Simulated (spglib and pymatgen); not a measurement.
Film: NdAsS, Pnma (No. 62), a = 17.5407 Å, b = 3.9143 Å, c = 3.9819 Å, α = β = γ = 90.00°.

Substrate: CaF2, Fm-3m (No. 225), a = b = c = 5.5160 Å, α = β = γ = 90.00°; face (111).

**Question.** How well do low-index faces of NdAsS match CaF2 (111)? Give a small common cell within about 3 % in length and 1 % in angle.

**Answer.** This is not unique; one that fits is lattice matching after Zur and McGill, cells up to 250 Å², about 3 % in length and 1 % in angle, strain as put on the film; geometry alone, chemistry at the interface ignored.

```tsv
film face	film meshes	substrate meshes	area (Å²)	side 1 (Å)	side 2 (Å)	angle (°)	strain 1 (%)	strain 2 (%)
(100)	5	6	79.1	3.90	20.27	90.0	-0.4	+1.8
(010)	3	16	210.8	3.90	54.05	90.0	-2.0	+2.7
(001)	3	16	210.8	3.90	54.05	90.0	-0.4	+2.7
(110)	3	16	210.8	3.90	54.05	90.0	-2.0	+0.2
```

CaF2: Coordinates from mp-2741 of the Materials Project (computed, not measured).

Coordinates from mp-1101764 of the Materials Project (computed, not measured). (spglib and pymatgen; tolerance 0.01 Å.)
